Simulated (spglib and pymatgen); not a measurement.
Simulated powder pattern, Cu Kα1, λ = 1.54056 Å (kinematic, ideal powder, no thermal factors, no anomalous dispersion; the 14 strongest lines at most, above 1 %, up to 2θ = 90°):

| 2θ (°) | I/Imax (%) |
|---|---|
| 26.60 | 100 |
| 29.57 | 32 |
| 29.59 | 68 |
| 33.51 | 21 |
| 34.51 | 18 |
| 41.18 | 15 |
| 46.07 | 21 |
| 48.83 | 18 |
| 48.87 | 18 |
| 49.13 | 11 |
| 54.11 | 13 |
| 54.23 | 13 |
| 54.78 | 12 |
| 59.16 | 10 |

Q: Which structure gives this pattern?
(A) Bi2TeO5, Aem2 (No. 39), a = 11.5888 Å, b = 16.5318 Å, c = 5.5225 Å, α = β = γ = 90.00°
(B) Li2TeO3, C2/m (No. 12), a = 5.1133 Å, b = 9.4377 Å, c = 7.6226 Å, α = γ = 90.00°, β = 94.57°
(C) Tm2TeO2, P-3m1 (No. 164), a = b = 3.8311 Å, c = 7.0864 Å, α = β = 90.00°, γ = 120.00°
(D) Sm2Te4O11, C2/c (No. 15), a = 12.5365 Å, b = 5.1942 Å, c = 16.2588 Å, α = γ = 90.00°, β = 105.62°

A: D, Sm2Te4O11, C2/c (No. 15), a = 12.5365 Å, b = 5.1942 Å, c = 16.2588 Å, α = γ = 90.00°, β = 105.62°

Other candidates: Li2TeO3, DFT-relaxed, Materials Project mp-865750; Bi2TeO5, DFT-relaxed, Materials Project mp-23334; Tm2TeO2, DFT-relaxed, Materials Project mp-754827.

Structure: Materials Project mp-3073, relaxed with DFT. Analysis: spglib and pymatgen, 0.01 Å.
